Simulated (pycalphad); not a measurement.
**Effect of Ta content in Ti-Ta**

Computed with pycalphad from the COST 507 light-alloy database (1999), at 1 atm. The data set is of 1999 and partly superseded. Phase fractions are per mole of atoms. Kinetics are ignored, which matters at the lower temperatures.

Task: One of these alloys has its liquidus at 2348 °C, its solidus at 2134 °C, and holds BCC_A2 0.61, HCP_A3 0.39 at 252 °C. Which?
A) Ti-38Ta (at.%)
B) Ti-9.5Ta (at.%)
C) Ti-57Ta (at.%)
D) Ti-14.25Ta (at.%)
E) Ti-19Ta (at.%)

Result: C, Ti-57Ta (at.%). The others: Ti-9.5Ta (at.%), liquidus 1784, solidus 1742; Ti-14.25Ta (at.%), liquidus 1837, solidus 1777; Ti-19Ta (at.%), liquidus 1889, solidus 1811; Ti-38Ta (at.%), liquidus 2103, solidus 1953

BCC_A2 is bcc; HCP_A3 is hcp.
